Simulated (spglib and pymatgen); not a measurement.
Space group R-3m, hexagonal axes (No. 166); a = b = 5.0224 Å, c = 11.9115 Å, α = β = 90.00°, γ = 120.00°

| atom | site | symmetry | x | y | z |
|---|---|---|---|---|---|
| Ta | 6c | 3m | 0.0000 | 0.0000 | 0.3745 |
| Mn | 3a | -3m | 0.0000 | 0.0000 | 0.0000 |
| V | 9d | .2/m | 0.5000 | 0.5000 | 0.5000 |

The cell is strained by +3 % along [100]; perpendicular directions and fractional coordinates are kept.

**Question.** Give the symmetry of the changed crystal and its independent sites.

**Answer.** Monoclinic, point group 2/m (order 4, from 12), Pearson symbol mS12. Geometry alone; nothing is said of energy. Sites in one of the equivalent settings:

Space group C2/m (No. 12); a = 8.4539 Å, b = 5.1731 Å, c = 4.9166 Å, α = γ = 90.00°, β = 123.80°

| atom | site | symmetry | x | y | z |
|---|---|---|---|---|---|
| Ta | 4i | m | 0.1255 | 0.5000 | 0.3745 |
| Mn | 2a | 2/m | 0.0000 | 0.0000 | 0.0000 |
| V | 4e | -1 | 0.2500 | 0.2500 | 0.0000 |
| V | 2c | 2/m | 0.5000 | 0.5000 | 0.5000 |

The structure is the DFT-relaxed one (GGA, GGA+U or r2SCAN) of Materials Project entry mp-1217985. (spglib and pymatgen; tolerance 0.01 Å.)
